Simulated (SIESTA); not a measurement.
Input and output of a self-consistent single point for GaSb (F-43m, 2 atoms in the cell) (SIESTA).

Method: GGA PBE, numerical atomic orbitals DZP, PseudoDojo PBE standard norm-conserving potentials (rewritten from UPF to PSML) run with SIESTA.

The change in words: lattice scaled by 0.98. Reference geometry:
```yaml
crystal:
  lattice:
    - [0.00000, 3.05000, 3.05000]
    - [3.05000, 0.00000, 3.05000]
    - [3.05000, 3.05000, 0.00000]
  atoms:
    - { symbol: Ga, position: [0.00000, 0.00000, 0.00000] }
    - { symbol: Sb, position: [0.25000, 0.25000, 0.25000] }
```

Reference input (self-consistent single point, DFT, GGA PBE, numerical atomic orbitals DZP, PseudoDojo PBE standard norm-conserving potentials (rewritten from UPF to PSML)): XC.functional = GGA; XC.authors = PBE; potentials = PseudoDojo PBE standard; PAO.BasisSize = DZP; PAO.EnergyShift = 0.01 Ry; MeshCutoff = 300 Ry; kgrid.MonkhorstPack = 8 8 8; OccupationFunction = FD; ElectronicTemperature = 116.05 K; MaxSCFIterations = 150; SCF.Mixer.Method = Pulay; SCF.Mixer.Weight = 0.25. This run's input differs from it in these lines:

```diff
@@ -10,7 +10,7 @@
 %endblock ChemicalSpeciesLabel
-LatticeConstant              4.313351 Ang
+LatticeConstant              4.227084 Ang
 %block LatticeVectors
-     0.000000000    0.707106841    0.707106841
-     0.707106841    0.000000000    0.707106841
-     0.707106841    0.707106841    0.000000000
+     0.000000000    0.707106838    0.707106838
+     0.707106838    0.000000000    0.707106838
+     0.707106838    0.707106838    0.000000000
 %endblock LatticeVectors
@@ -19,3 +19,3 @@
      0.000000000    0.000000000    0.000000000  1
-     1.525000000    1.525000000    1.525000000  2
+     1.494500000    1.494500000    1.494500000  2
 %endblock AtomicCoordinatesAndAtomicSpecies
```

Output (repeated stretches shortened):

```
        iscf     Eharris(eV)        E_KS(eV)     FreeEng(eV)     dDmax    Ef(eV) dHmax(eV)
   scf:    1    -4552.926415    -4553.374119    -4553.374119  1.204048 -3.047716  2.838864
   scf:    2    -4553.528468    -4553.453620    -4553.453620  0.055659 -3.029284  1.817906
   scf:    3    -4553.555559    -4553.511435    -4553.511435  0.092671 -3.237853  0.130206
   scf:    4    -4553.512261    -4553.511923    -4553.511923  0.006811 -3.327644  0.030593
   scf:    5    -4553.511827    -4553.511890    -4553.511890  0.006179 -3.275773  0.068342
   scf:    6    -4553.512008    -4553.511957    -4553.511957  0.002850 -3.308129  0.004652
   scf:    7    -4553.511958    -4553.511957    -4553.511957  0.000196 -3.310637  0.000774
   scf:    8    -4553.511957    -4553.511957    -4553.511957  0.000029 -3.310267  0.000222
SCF Convergence by DM+H criterion
max |DM_out - DM_in|         :     0.0000285655
max |H_out - H_in|      (eV) :     0.0002218400
SCF cycle converged after 8 iterations

Using DM_out to compute the final energy and forces

siesta: E_KS(eV) =            -4553.5120

siesta: E_KS - E_eggbox =     -4553.5120

siesta: Atomic forces (eV/Ang):
     1    0.001011    0.001011    0.001011
     2   -0.001009   -0.001009   -0.001009
   Tot    0.000002    0.000002    0.000002
   Max    0.001011
   Res    0.001010    sqrt( Sum f_i^2 / 3N )
   Max    0.001011    constrained

Stress tensor Voigt[x,y,z,yz,xz,xy] (kbar):      -73.08      -73.08      -73.08       -1.14       -1.14       -1.14
(Free)E + p*V (eV/cell)    -4551.0757
Target enthalpy (eV/cell)    -4553.5120

siesta: Program's energy decomposition (eV):
siesta: FreeEng =     -4553.511957

   [... lines left out ...]
siesta:    -0.045615   -0.000714   -0.000714
siesta:    -0.000714   -0.045615   -0.000714
siesta:    -0.000714   -0.000714   -0.045615

siesta: Cell volume =         53.408175 Ang**3

siesta: Pressure (static):
siesta:                Solid            Molecule  Units
siesta:           0.00049681          0.00049712  Ry/Bohr**3
siesta:           0.04561535          0.04564362  eV/Ang**3
siesta:          73.08384375         73.12914202  kBar
```

The run converged in 8 iterations. Against the reference run the free energy goes up by 44.6 meV/atom, the pressure goes from 3.36 to 7.31 GPa, the largest force hardly changes (0.001 to 0.002 eV/Å) and the gap on the mesh goes from 0.102 to 0.579 eV.

The starting cell has typed, rounded lattice constants, without a prior relaxation at this level. For this run, on top of that: lattice scaled by 0.98. Spin-orbit coupling is off. Values carry the incompleteness of an atom-centred basis. With a pressure of about 7 GPa the cell is away from its equilibrium volume at this level.
